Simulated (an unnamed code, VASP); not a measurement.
**GeMoAu (GeMoAu in the AlB2 type) in two plane-wave programs**

Aim: how closely do two programs agree when they are given the same cell, functional and k mesh? The cell is generated by rule, not measured, and may not be a known phase. The cell is taken from a series of runs on this material, whose earlier steps may have relaxed, scaled, displaced or heated it; both programs get it as it stands.

Method: plane waves, with VASP 6.6.1 beside it; PBE, in the unnamed code.

The structure was built from a prototype and need not be the compound's stable phase.

## (1) The structure

The structure is hexagonal, space group P-6m2 (No. 187). Conventional cell: a = 4.516 Å, b = 4.516 Å, c = 2.788 Å, α = 90.00°, β = 90.00°, γ = 120.00°. Nearest to Mo lie 2 Mo at 2.79 Å and 6 Ge at 2.96 Å and 6 Au at 2.96 Å. Nearest to Ge lie 3 Au at 2.61 Å and 2 Ge at 2.79 Å and 6 Mo at 2.96 Å. Au has 3 Ge at 2.61 Å and 2 Au at 2.79 Å and 6 Mo at 2.96 Å nearest. Farther neighbours are not listed.

## (2) VASP: relaxation of cell and atoms, PBE, pair 1

The relaxed volume is the usual yardstick between codes: in a stiff, nearly cubic crystal its relative difference is about their pressure difference at one cell divided by the bulk modulus.

Lines of VASP's logs that name or quote its potential files are left out.

INCAR reads:

```
SYSTEM = GeMoAu
PREC = Accurate
ENCUT = 500
EDIFF = 1E-07
NELM = 120
ISMEAR = 1
SIGMA = 0.2
LREAL = .FALSE.
ALGO = Normal
GGA = PE
NBANDS = 25
LASPH = .TRUE.
LORBIT = 11
LWAVE = .FALSE.
LCHARG = .FALSE.
ISIF = 3
IBRION = 2
NSW = 80
EDIFFG = -0.005
GGA_COMPAT = .FALSE.
NELMIN = 4
KPAR = 2
```

POSCAR reads:

```
GeMoAu
1.0
    4.5163270000      0.0000000000      0.0000000000
   -2.2581630000      3.9112540000      0.0000000000
    0.0000000000      0.0000000000      2.7884020000
Mo Ge Au
1 1 1
Direct
    0.0000000000      0.0000000000      0.0000000000
    0.3333333021      0.6666667519      0.5000000000
    0.6666664764      0.3333332481      0.5000000000
```

KPOINTS reads:

```
Automatic mesh
0
Gamma
9 9 9
0 0 0
```

Potentials, in the order of the species: Mo_sv, Ge_d and Au (PBE family, release 64).

Launch:

```
mpirun -np 2 vasp_std
```

Numbers of over 12 decimals in the logs are rounded to 6 here.

What it wrote:

```text
[banner, memory and clock lines left out]
running    2 mpi-ranks, on    1 nodes
 distrk:  each k-point on    1 cores,    2 groups
 distr:  one band on    1 cores,    1 groups

 POSCAR found type information on POSCAR MoGeAu
 POSCAR found :  3 types and       3 ions
 LDA part: xc-table for (Slater+PW92), standard interpolation
 POSCAR, INCAR and KPOINTS ok, starting setup
 FFT: planning ... GRIDC
 FFT: planning ... GRID_SOFT
 FFT: planning ... GRID
 WAVECAR not read
 entering main loop
       N       E                     dE             d eps       ncg     rms          rms(c)
DAV:   1     0.342470900556E+03    0.34247E+03   -0.19179E+04  3629   0.328E+03
DAV:   2     0.120305670856E+02   -0.33044E+03   -0.32252E+03  3208   0.676E+02
DAV:   3    -0.183252685382E+02   -0.30356E+02   -0.29626E+02  3562   0.138E+02
DAV:   4    -0.191514957936E+02   -0.82623E+00   -0.81797E+00  3403   0.233E+01
DAV:   5    -0.191655547188E+02   -0.14059E-01   -0.14042E-01  3547   0.333E+00    0.148E+01
DAV:   6    -0.178535288616E+02    0.13120E+01   -0.61068E+00  3269   0.177E+01    0.873E+00
DAV:   7    -0.177807172688E+02    0.72812E-01   -0.39604E-01  3464   0.585E+00    0.382E+00
DAV:   8    -0.177587069763E+02    0.22010E-01   -0.17593E-01  3619   0.298E+00    0.188E+00
DAV:   9    -0.177490531336E+02    0.96538E-02   -0.46999E-02  3181   0.118E+00    0.356E-01
DAV:  10    -0.177486177900E+02    0.43534E-03   -0.34776E-03  3676   0.841E-01    0.112E-01
DAV:  11    -0.177485873613E+02    0.30429E-04   -0.24551E-04  3810   0.154E-01    0.397E-02
DAV:  12    -0.177485796502E+02    0.77111E-05   -0.55269E-05  3714   0.979E-02    0.119E-02
DAV:  13    -0.177485801166E+02   -0.46644E-06   -0.33365E-06  3154   0.140E-02    0.372E-03
DAV:  14    -0.177485802641E+02   -0.14748E-06   -0.48474E-07  3044   0.893E-03    0.794E-04
DAV:  15    -0.177485802232E+02    0.40847E-07   -0.32508E-08  1620   0.155E-03
   1 F= -.17748580E+02 E0= -.17748477E+02  d E =-.177486E+02
[...]
2 F= -.17748801E+02 E0= -.17748707E+02  d E =-.221044E-03
[...]
3 F= -.17748810E+02 E0= -.17748714E+02  d E =-.229312E-03
[...]
4 F= -.17748810E+02 E0= -.17748701E+02  d E =-.465161E-07
 trial-energy change:   -0.000000  1 .order   -0.000006   -0.000109    0.000096
 step:   0.4691(harm=  0.5120)  dis= 0.00000  next Energy=   -17.748835 (dE=-0.256E-04)
 bond charge predicted
       N       E                     dE             d eps       ncg     rms          rms(c)
DAV:   1    -0.177493575875E+02   -0.54810E-03   -0.11672E-02  3453   0.115E+00    0.156E-01
DAV:   2    -0.177489129155E+02    0.44467E-03   -0.17205E-03  3086   0.317E-01    0.527E-02
DAV:   3    -0.177488554900E+02    0.57425E-04   -0.23174E-04  3618   0.123E-01    0.424E-02
DAV:   4    -0.177488384568E+02    0.17033E-04   -0.56161E-05  3461   0.570E-02    0.165E-02
DAV:   5    -0.177488357054E+02    0.27513E-05   -0.71930E-06  4091   0.196E-02    0.702E-03
DAV:   6    -0.177488365990E+02   -0.89356E-06   -0.10485E-06  3700   0.127E-02    0.109E-03
DAV:   7    -0.177488364749E+02    0.12407E-06   -0.79340E-08  1525   0.408E-03    0.646E-04
DAV:   8    -0.177488364947E+02   -0.19762E-07   -0.21964E-08  1503   0.119E-03
   5 F= -.17748836E+02 E0= -.17748734E+02  d E =-.269600E-04
 curvature:  -0.30 expect dE=-0.110E-06 dE for cont linesearch -0.884E-07
 trial: gam=-0.05377 g(F)=  0.911E-41 g(S)=  0.363E-06 ort = 0.625E-05 (trialstep = 0.867E+00)
 search vector abs. value=  0.793E-07
 reached required accuracy - stopping structural energy minimisation
```

OUTCAR, selected parts (step 2):

```text
ion  position               nearest neighbor table
   1  0.000  0.000  0.000-   2 2.96   2 2.96   3 2.96   3 2.96   3 2.96   3 2.96   2 2.96   2 2.96
                             2 2.96   2 2.96   3 2.96   3 2.96
   2  0.333  0.667  0.500-   3 2.61   3 2.61   3 2.61   1 2.96   1 2.96   1 2.96   1 2.96   1 2.96
                             1 2.96
   3  0.667  0.333  0.500-   2 2.61   2 2.61   2 2.61   1 2.96   1 2.96   1 2.96   1 2.96   1 2.96
                             1 2.96

  LATTYP: Found a hexagonal cell.
 ALAT       =     4.5163270000
 C/A-ratio  =     0.6174048070

 Subroutine GETGRP returns: Found 12 space group operations
 (whereof 12 operations were pure point group operations)

The static configuration has the point symmetry D_3h.

 Found     60 irreducible k-points:

   k-points           NKPTS =     60   k-points in BZ     NKDIM =     60   number of bands    NBANDS=     25

   dimension x,y,z NGX =    36 NGY =   36 NGZ =   20
   dimension x,y,z NGXF=    72 NGYF=   72 NGZF=   40

   ENCUT  =  500.0 eV  36.75 Ry    6.06 a.u.   8.23  8.23  5.08*2*pi/ulx,y,z

   NELECT =      39.0000    total number of electrons

 k-points in reciprocal lattice and weights: Automatic mesh
   0.00000000  0.00000000  0.00000000       0.001
   0.11111111 -0.00000000  0.00000000       0.008
   0.22222222 -0.00000000  0.00000000       0.008
   0.33333333  0.00000000  0.00000000       0.008
   0.44444444 -0.00000000  0.00000000       0.008
   0.11111111  0.11111111  0.00000000       0.008
   0.22222222  0.11111111  0.00000000       0.016
   0.33333333  0.11111111  0.00000000       0.016
   0.44444444  0.11111111  0.00000000       0.008
[...]
0.33333333  0.22222222  0.44444444       0.033
   0.33333333  0.33333333  0.44444444       0.005

 average (electrostatic) potential at core
       1 -71.4817       2 -69.2498       3 -64.1900

 E-fermi :  10.3949

 k-point     1 :       0.0000    0.0000    0.0000
  band No.  band energies     occupation
    ...
     15       6.3760      2.00000
     16       7.0265      2.00000
     17       7.2808      2.00000
     18       7.2808      2.00000
     19       9.3452      2.00000
     20      11.8274     -0.00000
     21      11.8274     -0.00000
     22      13.4052     -0.00000
     23      13.4052     -0.00000
     24      14.8966      0.00000
    ...

 k-point     2 :       0.1111   -0.0000    0.0000
  band No.  band energies     occupation
    ...
     15       6.3745      2.00000
     16       6.7480      2.00000
     17       7.2895      2.00000
     18       7.3385      2.00000
     19       9.8652      2.00116
     20      11.7661     -0.00000
     21      11.8399     -0.00000
     22      12.3464     -0.00000
     23      12.5839     -0.00000
     24      15.5097      0.00000
    ...

 k-point     3 :       0.2222   -0.0000    0.0000
  band No.  band energies     occupation
    ...
     14       6.1475      2.00000
     15       6.3545      2.00000
     16       6.3690      2.00000
     17       7.3252      2.00000
     18       7.4388      2.00000
     19      10.9141     -0.00149
     20      11.1262     -0.00000
     21      11.4144     -0.00000
     22      11.6379     -0.00000
     23      11.8714     -0.00000
    ...

  Total        0.0031807      0.0031807      0.0015380      0.0000000     -0.0000000      0.0000000
  in kB        0.1035112      0.1035112      0.0500524      0.0000000     -0.0000000      0.0000000
  external PRESSURE =       0.0856916 kB  Pullay stress =       0.0000000 kB

  energy-cutoff  :      500.00
  volume of cell :       49.23
      direct lattice vectors                 reciprocal lattice vectors
     4.520777750  0.000000001 -0.000000000     0.221200876  0.127710354 -0.000000000
    -2.260388374  3.915108463 -0.000000000    -0.000000000  0.255420765 -0.000000000
     0.000000000  0.000000000  2.781598036    -0.000000000  0.000000000  0.359505574

 POSITION                                       TOTAL-FORCE (eV/Angst)
 -----------------------------------------------------------------------------------
      0.00000      0.00000      2.78160         0.000000      0.000000     -0.000000
      0.00000      2.61007      1.39080        -0.000000      0.000000      0.000000
      2.26039      1.30504      1.39080        -0.000000     -0.000000     -0.000000
 -----------------------------------------------------------------------------------
    total drift:                                0.000263     -0.000081     -0.000000

  FREE ENERGIE OF THE ION-ELECTRON SYSTEM (eV)
  ---------------------------------------------------
  free  energy   TOTEN  =       -17.7488364947 eV

  energy  without entropy=      -17.7485302974  energy(sigma->0) =      -17.74873443

 reached required accuracy - stopping structural energy minimisation

 total charge
# of ion       s       p       d       tot
------------------------------------------
    1        2.248   6.105   3.923  12.276
    2        1.111   1.131  10.084  12.325
    3        0.629   0.523   8.683   9.834
--------------------------------------------------
tot          3.988   7.759  22.689  34.436

[... 3 further parts left out ...]
```

CONTCAR:

```
GeMoAu
   1.00000000000000
     4.5207777503112352    0.0000000005693549   -0.0000000000000000
    -2.2603883741698017    3.9151084628057213   -0.0000000000000000
     0.0000000000000000    0.0000000000000000    2.7815980361788859
  Mo              Ge              Au
     1     1     1
Direct
     0.0000000000000000    0.0000000000000000    1.0000000000000000
     0.3333333021000016    0.6666667519000029    0.5000000000000000
     0.6666664764000032    0.3333332480999971    0.5000000000000000
```

This run has no spin polarisation. Its electron count is odd, so without a moment it is a metal by construction. The run keeps the 12 symmetry operations of its start, so it cannot find a distortion of lower symmetry.

## (3) the unnamed code: relaxation of cell and atoms, PBE, pair 1

The unnamed code runs on its PAW soft_1 files.

The same cell, functional, mesh and smearing now go to the unnamed code, which takes its cutoff from its data sets.

input.yaml reads:

```yaml
crystal:
  lattice:
    - [4.5163269164, 0.0, 0.0]
    - [-2.2581634582, 3.9112538414, 0.0]
    - [0.0, 0.0, 2.7884016349]
  atoms:
    - { symbol: Mo, position: [0.0, 0.0, 0.0] }
    - { symbol: Ge, position: [0.3333333333, 0.6666666667, 0.5] }
    - { symbol: Au, position: [0.6666666667, 0.3333333333, 0.5] }
kpoints:
  mp_grid: { grid: [9, 9, 9] }
hamiltonian:
  xc: pbe
  pseudopotentials: { kind: paw, paw: { folder: soft_1 } }
scf:
  occupations: { method: methfessel_paxton, width: 0.2 }
output:
  forces: true
  stress: true
  eigenvalues: true
relax:
  adjacent_minimum: "off"
  f_tol: 0.001
  max_steps: 60
  cell: { stress_tol: 0.01 }
```

Launch:

```
dft run input.yaml --threads 4 --pin off --max-ram 12288MiB --backend cpu --events-out ev --progress --plain --runs-dir out
```

What it wrote:

```text
Engine: dft, aarch64-unknown-linux-gnu
Pseudopotentials: kind: paw
Pseudopotential: Mo, paw, valence charge 14, recommended cutoff 420 eV (normal), soft_1/Mo.paw
Pseudopotential: Ge, paw, valence charge 14, recommended cutoff 420 eV (normal), soft_1/Ge.paw
Pseudopotential: Au, paw, valence charge 19, recommended cutoff 420 eV (normal), soft_1/Au.paw
Functional definition: PBE
  parameter kappa = 0.804
  parameter beta = 0.066725
  exchange = pbe_x(kappa = kappa, mu = beta*pi^2/3)
  correlation = pbe_c(beta = beta)
Crystal: 3 atoms, lattice volume = 49.256 Å³
Basis set: ecut = 420 eV, 951 PW (Γ), exchange–correlation on 64×64×40 points (8 copies of the dense FFT grid, shifted against one another)
Bands: 29, of which v1, the nominal top of the filled ones, is band 24 counted from 1 (23 counted from 0)
Symmetry: 12 space group operations
Space group: P-6m2 (ITA 187), of the structure as read, at distance tolerance 3.7e-5 Å
k-points: 60 of 729 (time reversal used)
Non-local potential: Mo, projectors of the file, l = 0: 3, l = 1: 2, l = 2: 2, l = 3: 1
Non-local potential: Ge, projectors of the file, l = 0: 2, l = 1: 2, l = 2: 3, l = 3: 1
Non-local potential: Au, projectors of the file, l = 0: 3, l = 1: 2, l = 2: 2, l = 3: 1
PAW form: soft (Blöchl's): semilocal exchange-correlation on the pseudo side does not see the compensation charge
PAW one-centre angular grid: Mo, 590 points (default); XC on 64 Gauss nodes
PAW one-centre angular grid: Ge, 590 points (default); XC on 64 Gauss nodes
PAW one-centre angular grid: Au, 590 points (default); XC on 64 Gauss nodes
Initial density: superposition of atomic densities (chi_scale 0.1, normalization cell, long waves kept (reshape's long-wave potential 0.00 eV rms))
Initial wavefunctions: pseudopotential atomic-orbital guess
Functional: x = pbe(κ = 0.804, μ = 0.219515), c = pbe(β = 0.066725)
SCF iter   1: F=—  HF=-22405.865491 eV  |F-HF|=—  |Δ(HF+E_count)|=         —  Δρ=1.81e-1  dr2=3.01e1  ethr=3.10e-3  ⟨swp⟩=4.4  Hψ=5959  notcnv=0
preconditioner: auto → none  [metal: Δε(μ)=0.001 eV  Ē_g=14.390 eV  σ=0.200 eV  W_gap=0.00  n_scr=8 (ndim 8)  ℏωp=29.5 eV  f_vac=0.000  D(μ)=5.03/eV (n_scr^D=68)  sad-step TF]
SCF iter   2: F=—  HF=-22403.965237 eV  |F-HF|=—  |Δ(HF+E_count)|=    1.90e0  S|Δr|=    0.00e0  Δρ=1.26e-1  dr2=1.62e1  ethr=3.10e-3  ⟨swp⟩=2.1  Hψ=3031  notcnv=0  defer=8
SCF iter   3: F=—  HF=-22401.714364 eV  |F-HF|=—  |Δ(HF+E_count)|=    2.25e0  S|Δr|=    0.00e0  Δρ=4.55e-2  dr2=2.15e0  ethr=3.10e-3  ⟨swp⟩=3.0  Hψ=2731  notcnv=0  defer=8
SCF iter   4: F=—  HF=-22401.379037 eV  |F-HF|=—  |Δ(HF+E_count)|=   3.35e-1  S|Δr|=    0.00e0  Δρ=1.50e-2  dr2=2.38e-1  ethr=3.10e-3  ⟨swp⟩=2.0  Hψ=2472  notcnv=0  defer=18
SCF iter   5: F=—  HF=-22401.340858 eV  |F-HF|=—  |Δ(HF+E_count)|=   3.82e-2  S|Δr|=    0.00e0  Δρ=3.18e-3  dr2=4.85e-3  ethr=5.05e-4  ⟨swp⟩=2.0  Hψ=2572  notcnv=0  defer=18
SCF iter   6: F=—  HF=-22401.335091 eV  |F-HF|=—  |Δ(HF+E_count)|=   5.77e-3  S|Δr|=    0.00e0  Δρ=1.06e-3  dr2=1.10e-3  ethr=1.03e-5  ⟨swp⟩=2.0  Hψ=3174  notcnv=0  defer=15
SCF iter   7: F=—  HF=-22401.334849 eV  |F-HF|=—  |Δ(HF+E_count)|=   2.42e-4  S|Δr|=    0.00e0  Δρ=2.89e-4  dr2=6.08e-5  ethr=2.33e-6  ⟨swp⟩=2.6  Hψ=2614  notcnv=0  defer=15
SCF iter   8: F=—  HF=-22401.334836 eV  |F-HF|=—  |Δ(HF+E_count)|=   1.32e-5  S|Δr|=    0.00e0  Δρ=5.81e-5  dr2=3.22e-6  ethr=1.29e-7  ⟨swp⟩=2.0  Hψ=2288  notcnv=0  defer=15
SCF iter   9: F=—  HF=-22401.334835 eV  |F-HF|=—  |Δ(HF+E_count)|=   4.23e-7  S|Δr|=    0.00e0  Δρ=1.71e-5  dr2=2.76e-7  ethr=6.85e-9  ⟨swp⟩=1.7  Hψ=1943  notcnv=0  defer=15
SCF iter  10: F=-22401.334835 eV  HF=-22401.334835 eV  |F-HF|=3.00e-9  |Δ(HF+E_count)|=   4.07e-8  S|Δr|=    0.00e0  Δρ=1.83e-6  dr2=3.39e-9  ethr=2.13e-10  ⟨swp⟩=5.6  Hψ=5854  notcnv=0
SCF 1 converged in 10 iterations: F = -22401.334835 eV  dr2 = 3.39e-9
  greatest PAW one-centre occupation: 1.000 electrons in one spin orbital (limit 2), on the Au atom at site 2 (counted from 0), in its partial waves of l = 0
relax step   1: F+E_penalty+E_count = -22401.33483520 eV  Δ(F+E_penalty+E_count) = +0.000e0 eV  max|allowed force component| = 1.018e-16 eV/Å  Δτ_max = 0.0000 Å  P = -0.130 GPa  Ω = 49.256 Å³  (10 SCF iters, dr2 threshold 1.00e-7 eV, accepted)
[...]
relax step   2: F+E_penalty+E_count = -22401.33497485 eV  Δ(F+E_penalty+E_count) = -1.396e-4 eV  max|allowed force component| = 1.187e-16 eV/Å  Δτ_max = 0.0000 Å  P = +0.316 GPa  Ω = 49.138 Å³  energy of the carried Pulay correction = +3.879e-5 eV  (4 SCF iters, dr2 threshold 3.00e-7 eV, accepted)
[...]
relax step   3: F+E_penalty+E_count = -22401.33497619 eV  Δ(F+E_penalty+E_count) = -1.334e-6 eV  max|allowed force component| = 6.168e-18 eV/Å  Δτ_max = 0.0000 Å  P = -0.209 GPa  Ω = 49.289 Å³  energy of the carried Pulay correction = -1.281e-5 eV  (4 SCF iters, dr2 threshold 3.00e-7 eV, accepted)
[...]
relax step   4: F+E_penalty+E_count = -22401.33505645 eV  Δ(F+E_penalty+E_count) = -8.027e-5 eV  max|allowed force component| = 9.869e-17 eV/Å  Δτ_max = 0.0000 Å  P = -0.001 GPa  Ω = 49.226 Å³  energy of the carried Pulay correction = +9.028e-6 eV  (3 SCF iters, dr2 threshold 1.78e-7 eV, accepted)
[...]
relax step   5: F+E_penalty+E_count = -22401.33504484 eV  Δ(F+E_penalty+E_count) = +1.161e-5 eV  max|allowed force component| = 9.869e-17 eV/Å  Δτ_max = 0.0000 Å  P = -0.000 GPa  Ω = 49.226 Å³  stress off target by 5.61e-3 GPa  SCF on the basis re-selected at this cell (its energy is not comparable with the rows above)  (6 SCF iters)
basis re-selected at this cell: Δ(F+E_penalty+E_count) = +1.161e-5 eV, ΔP = +0.000 GPa vs the last step (what re-selecting the basis moved, of the pressure what is left beyond the Pulay correction that the steps carried, after the strain that the cell walked since its last selection, with what the two solves' SCF thresholds leave and, on support functions, any second-order correction that the steps lacked; it is no m [...]
SCF converged after 6 iterations
Stability not checked: this state was not tested for a lower state beside it, because cold or Methfessel-Paxton smearing, or corrected tetrahedra, fill the levels in a way that the test cannot read (fill_not_monotonic; see scf.lower_state_search)
Free energy (F): -22401.335045 eV
Harris-Foulkes:  -22401.335045 eV  (|F-HF|=3.64e-12)
Internal energy: -22401.334685 eV  (E = F + TS)
E sigma→0 (E₀):  -22401.334955 eV
Entropy (-TS):   -0.000360 eV (-0.120 meV/atom)
Fermi energy:    18.567978 eV
--- Per-component energies (eV) ---
  E_band       = -367.725364
  E_kinetic    = 1091.016537
  E_local      = -4393.851499  (includes V_loc(G=0)·N_el)
  E_nonlocal   = 465.334181
  E_hartree    = 1931.732699
  E_xc         = -462.888223
  E_vxc        = -546.116790  (∫ρ·V_xc dr)
  E_paw        = -14957.121919  (= ΣΔE_a)
  E_vpaw       = -847.574848  (= ΣTr[D̂ρ^β])
  E_aug_tail   = 0.001663  (compensation charges beyond the density's cutoff)
  E_ewald      = -6075.558124
  E_smearing   = -0.000360  (= −TS)
  E_closure    = 0.000000  (closes the sum)
  Σ components = -22401.335045   (vs F -22401.335045, Δ=0.00e0)
--- Forces (eV/Å), atoms counted from 1 ---
  atom   1  Mo    -0.00000000     0.00000000     0.00000000
  atom   2  Ge    -0.00000000     0.00000000     0.00000000
  atom   3  Au    -0.00000000     0.00000000     0.00000000
  max |Σ_I F_I| component: 3.70e-16 eV/Å
--- Stress (GPa, compression-positive) ---
       -0.003524      -0.000000       0.000000
       -0.000000      -0.003524       0.000000
        0.000000       0.000000       0.005609
  P = ⅓ Tr σ = -0.0005 GPa (-0.005 kbar)
--- Band table (eV; the first three rows and the last of 60) ---
  k-point 0: bands = [... 20 lower, 15.4550, 15.4550, 17.5236, 19.9975, 19.9975, 21.5797, 21.5797, 23.0707, ... 1 higher]
  k-point 1: bands = [... 20 lower, 15.9165, 15.9165, 17.6859, 19.2659, 19.2659, 22.3855, 22.3855, 22.9184, ... 1 higher]
  k-point 2: bands = [... 20 lower, 16.6693, 16.7053, 18.1309, 18.3307, 18.3307, 20.3895, 22.5309, 22.5309, ... 1 higher]
  k-point 59: bands = [... 20 lower, 16.3760, 16.8172, 17.3500, 19.0285, 19.7295, 19.8160, 20.1787, 21.8003, ... 1 higher]
--- Relaxed structure (4 steps of the walk, 4 accepted, 1 SCFs on fresh bases) ---
  F+E_penalty+E_count = -22401.33504484 eV   max|allowed force component| = 9.869e-17 eV/Å   (the final SCF, on the basis selected at the relaxed cell)
  cell:  # Å, volume = 49.2263 Å³
    - [4.520190, 0.0, 0.0]
    - [-2.260095, 3.914599, 0.0]
    - [0.0, 0.0, 2.781973]
  atoms:
    - { symbol: Mo, position: [0, 0, 0.0] }
    - { symbol: Ge, position: [0.333333, 0.666667, 0.5] }
    - { symbol: Au, position: [0.666667, 0.333333, 0.5] }
```

The job ended after 12 s (4 threads of Arm Neoverse V1, shared host; peak memory 0.47 GiB).

Reading the cycles: dr2 is the Hartree energy of the density residual (eV), the measure of convergence; HF is the Harris–Foulkes estimate of the energy, which meets the free energy F at convergence.

## (4) Comparison

Known differences besides the potentials themselves: the data sets hold 47 valence electrons in the unnamed code (on its PAW soft_1 files) and 39 in VASP; the cutoff is 420 eV in the unnamed code and 500 eV in VASP; the unnamed code adds a Pulay correction to the stress that steers its cell, VASP none. Total energies have different zeros and are not compared.

Both answers:

```
                                         quantity  unnamed  VASP  difference
                                      volume (Å³)   49.23  49.23     -0.01 %
edge a after relaxation, in the typed setting (Å)   4.520  4.521     -0.01 %
edge c after relaxation, in the typed setting (Å)   2.782  2.782     +0.01 %
```

[end of part 1 of 2]

[Lines on the potential files, build, host, timing and source positions are cut from VASP's logs without a mark.]

[Logs are printed without paths, hosts, clocks, repeated set-up lines and the standing remarks that a program may print on its own settings, such as how far it seeks lower states.]

[Hosts, paths, dates, database ids (printed as entryN), source tags and the programs' standing remarks are cut or masked in the printed files.]

[VASP runs that did not converge can be left out without a line of their own.]
